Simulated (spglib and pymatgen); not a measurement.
```cif
data_Cl16Eu16O24Si8
_chemical_formula_sum 'Eu16 Si8 Cl16 O24'
_space_group_name_H-M_alt 'I4/m'
_space_group_IT_number 87
_space_group_name_Hall '-I 4'
_cell_length_a 11.22851
_cell_length_b 11.22851
_cell_length_c 9.64607
_cell_angle_alpha 90.000
_cell_angle_beta 90.000
_cell_angle_gamma 90.000
loop_
_atom_site_label
_atom_site_type_symbol
_atom_site_symmetry_multiplicity
_atom_site_Wyckoff_symbol
_atom_site_fract_x
_atom_site_fract_y
_atom_site_fract_z
_atom_site_occupancy
Eu1 Eu 16 i 0.08121 0.25030 0.22700 1
Si1 Si 8 h 0.31713 0.40301 0.00000 1
Cl1 Cl 4 e 0.00000 0.00000 0.20243 1
Cl2 Cl 8 h 0.25196 0.09579 0.00000 1
Cl3 Cl 4 d 0.00000 0.50000 0.25000 1
O1 O 8 h 0.05076 0.16526 0.50000 1
O2 O 16 i 0.24549 0.12979 0.35350 1
```

Q: What layers does a cut along (001) meet, and what is the surface unit cell?

A: Surface mesh 11.229 Å × 11.229 Å, angle 90.0°, area 126.08 Å². The stacking repeats (up to a lateral shift) every 4.823 Å. Layers (atoms within 0.1 Å grouped), per mesh:

```
layer  height (Å)       atoms  gap to next (Å)
-----  ----------  ----------  ---------------
1            0.00          O4             0.54
2            0.54          Cl             0.24
3            0.78         Eu4             0.22
4            1.00         Cl2             0.22
5            1.22         Eu4             0.24
6            1.46          Cl             0.54
7            2.00          O4             1.41
8            3.41  Cl4 O4 Si4             1.41
```

Coordinates from mp-555322 of the Materials Project (computed, not measured). Analysis: spglib and pymatgen, 0.01 Å.
